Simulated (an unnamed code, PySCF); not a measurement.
Reaction (SMILES): C=CC=C [buta-1,3-diene] → C=C1CC1
Structures are relaxed separately at B3LYP-D3(BJ)/def2-TZVP in the unnamed code, one conformer each, not searched for the lowest. Unstable Hartree-Fock reference: C=CC=C.

Wanted: isomerisation energy (enthalpy at 298 K, with B3LYP-D3(BJ) rigid-rotor harmonic-oscillator terms from PySCF), in kcal/mol. Cores are frozen in the correlated levels unless marked. No spin-orbit coupling. Non-relativistic. CBS(X,Y): correlation extrapolated as X^-3; Hartree-Fock from the larger set. [CCSD(T)-MP2]/basis is that difference in the basis named.

| level | program | isomerisation energy (kcal/mol) | minus last row |
|---|---|---|---|
| TPSSh/def2-TZVPD | PySCF | 16.2 | -3.3 |
| r2SCAN0/def2-TZVPD | unnamed code | 15.6 | -3.9 |
| CAM-B3LYP-D4/def2-TZVPD | unnamed code + dftd4 | 18.0 | -1.5 |
| LC-wPBE-D3(BJ)/def2-TZVPD | unnamed code + dftd3 | 10.7 | -8.8 |
| MP2/cc-pwCVTZ | unnamed code | 17.3 | -2.2 |
| RI-MP2/aug-cc-pVTZ | unnamed code | 17.4 | -2.1 |
| RI-MP2/CBS(cc-pVTZ,cc-pVQZ)+[CCSD(T)-MP2]/cc-pVTZ | unnamed code | 19.5 | 0.0 |
